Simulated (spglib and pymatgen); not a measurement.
# CaGa3Co2: a form to analyse

```cif
data_Ca4Co8Ga12
_chemical_formula_sum 'Ca4 Ga12 Co8'
_space_group_name_H-M_alt 'Cmcm'
_space_group_IT_number 63
_space_group_name_Hall '-C 2c 2'
_cell_length_a 9.87077
_cell_length_b 7.65491
_cell_length_c 5.28478
_cell_angle_alpha 90.000
_cell_angle_beta 90.000
_cell_angle_gamma 90.000
loop_
_space_group_symop_operation_xyz
  'x, y, z'
  '-x, -y, -z'
  '-x, -y, z+1/2'
  'x, y, -z+1/2'
  'x, -y, -z'
  '-x, y, z'
  '-x, y, -z+1/2'
  'x, -y, z+1/2'
  'x+1/2, y+1/2, z'
  '-x+1/2, -y+1/2, -z'
  '-x+1/2, -y+1/2, z+1/2'
  'x+1/2, y+1/2, -z+1/2'
  'x+1/2, -y+1/2, -z'
  '-x+1/2, y+1/2, z'
  '-x+1/2, y+1/2, -z+1/2'
  'x+1/2, -y+1/2, z+1/2'
loop_
_atom_site_label
_atom_site_type_symbol
_atom_site_symmetry_multiplicity
_atom_site_Wyckoff_symbol
_atom_site_fract_x
_atom_site_fract_y
_atom_site_fract_z
_atom_site_occupancy
Ca1 Ca 4 c 0.00000 0.33854 0.25000 1
Ga1 Ga 4 c 0.00000 0.05434 0.75000 1
Ga2 Ga 8 g 0.30544 0.21959 0.25000 1
Co1 Co 8 e 0.20119 0.00000 0.00000 1
```

Problem. List the strongest reflections for Cu Kα radiation (λ = 1.54184 Å).

Solution. Simulated powder pattern, Cu Kα, λ = 1.54184 Å (kinematic, ideal powder, no thermal factors, no anomalous dispersion; the 30 strongest lines at most, above 1 %, up to 2θ = 90°):

```
2θ (°)  d (Å)  I/Imax (%)    hkl
------  -----  ----------  -----
14.64   6.049          83  (110)
17.97   4.935          46  (200)
22.34   3.980          15  (111)
33.93   2.642          18  (002)
34.16   2.625          61  (221)
34.17   2.624          70  (311)
36.37   2.470          34  (130)
36.41   2.468          27  (400)
38.65   2.330          15  (202)
41.53   2.175          54  (022)
45.59   1.990         100  (222)
45.60   1.989          48  (312)
47.51   1.914          18  (040)
47.57   1.912          15  (510)
48.31   1.884          39  (331)
50.74   1.799          12  (041)
50.79   1.798          21  (511)
51.20   1.784          22  (240)
55.89   1.645          11  (600)
57.49   1.603         9.1  (332)
59.17   1.561          29  (530)
60.85   1.522          11  (223)
60.86   1.522          12  (313)
64.02   1.454          11  (151)
71.06   1.327          12  (333)
71.39   1.321          15  (004)
77.71   1.229         9.8  (352)
77.78   1.228         8.9  (712)
81.64   1.179          11  (551)
88.99   1.100          15  (552)
```

The structure is the DFT-relaxed one (GGA, GGA+U or r2SCAN) of Materials Project entry mp-1101789. Analysis: spglib and pymatgen, 0.01 Å.
